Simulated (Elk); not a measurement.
Elk run on Sn (P-1, 2 atoms in the cell): self-consistent single point.

Level of theory: PBE, all-electron FP-LAPW, Elk's shipped species files, APW+lo basis with extra local orbitals (Elk 10.2.4).

The change in words: atoms moved at random. Reference geometry:
```
Sn
1.0
    0.00000     3.24450     3.24450
    3.24450     0.00000     3.24450
    3.24450     3.24450     0.00000
Sn
2
Direct
  0.00000   0.00000   0.00000
  0.25000   0.25000   0.25000
```

Reference input (self-consistent single point, DFT, PBE, all-electron FP-LAPW, Elk's shipped species files, APW+lo basis with extra local orbitals): xctype = 20; rgkmax = 7.5; stype = 3; swidth = 0.00183747 Ha; ngridk = 9 9 9; gmaxvr = 14 1/bohr; nxlo = 2; lorbcnd = true; rmtscf = 0.96; lmaxi = 2. This run's input differs from it in these lines:

```diff
@@ -45,4 +45,4 @@
   2   : natoms; atposl, bfcmt below
-  0.0000000000  0.0000000000  0.0000000000    0.0 0.0 0.0
-  0.2500000000  0.2500000000  0.2500000000    0.0 0.0 0.0
+  -0.0041350000  0.0073680000  -0.0002220000    0.0 0.0 0.0
+  0.2541350000  0.2426320000  0.2502220000    0.0 0.0 0.0
```

Log, with long lists cut:

```
│ Self-consistent loop started │
│ Loop number : 1 │
 total energy                :     -12364.2579342
│ Loop number : 2 │
 total energy                :     -12364.2409869
RMS change in Kohn-Sham potential (target) :   0.9120164622E-01 (  0.1000000000E-05)
Absolute change in total energy (target)   :   0.1694733232E-01 (  0.1000000000E-03)
│ Loop number : 3 │
 total energy                :     -12363.8259954
RMS change in Kohn-Sham potential (target) :   0.8453496311E-01 (  0.1000000000E-05)
Absolute change in total energy (target)   :   0.4192283037     (  0.1000000000E-03)
│ Loop number : 4 │
   [... lines left out ...]
Absolute change in total energy (target)   :   0.9989348400E-03 (  0.1000000000E-03)
│ Loop number : 13 │
 total energy                :     -12358.3479503
RMS change in Kohn-Sham potential (target) :   0.5505980607E-07 (  0.1000000000E-05)
Absolute change in total energy (target)   :   0.2407928878E-03 (  0.1000000000E-03)
│ Loop number : 14 │
 total energy                :     -12358.3479490
RMS change in Kohn-Sham potential (target) :   0.1988689011E-07 (  0.1000000000E-05)
Absolute change in total energy (target)   :   0.6151134403E-04 (  0.1000000000E-03)
Convergence targets achieved

│ Loop number : 15 │

Energies :
 Fermi                       :     0.172051806274
 total energy                :     -12358.3479496

Density of states at Fermi energy :    6.777211755
 (states/Hartree/unit cell)

Estimated indirect band gap :   0.8513659486E-03
 from k-point      2 to k-point    285
Estimated direct band gap   :   0.3525105782E-02
 at k-point      1

Charges :
 core                        :    60.00000000
 valence                     :    40.00000000
 interstitial                :    4.085752480
 muffin-tins (core leakage)
  species :    1 (Sn)
   atom    1                 :    47.95712376     (  0.1258170973E-03)
   atom    2                 :    47.95712376     (  0.1258170973E-03)
 total in muffin-tins        :    95.91424752
 total calculated charge     :    99.99553727
 total charge                :    100.0000000
 error                       :   0.4462733443E-02

│ Self-consistent loop stopped │
```

The run converged in 15 iterations. The count includes the last loop, which Elk runs after its targets are met. Against the reference run the free energy rises by 6.0 meV/atom.

The starting cell has typed, rounded lattice constants, without a prior relaxation at this level. For this run, on top of that: atoms moved at random. Values depend on the basis (sphere radii, cutoffs, local orbitals), which need not be converged. The log's line on a gap gives a spacing of levels on this mesh, which the program prints for metals too.

Cost on one core of a shared machine: roughly 5 min.
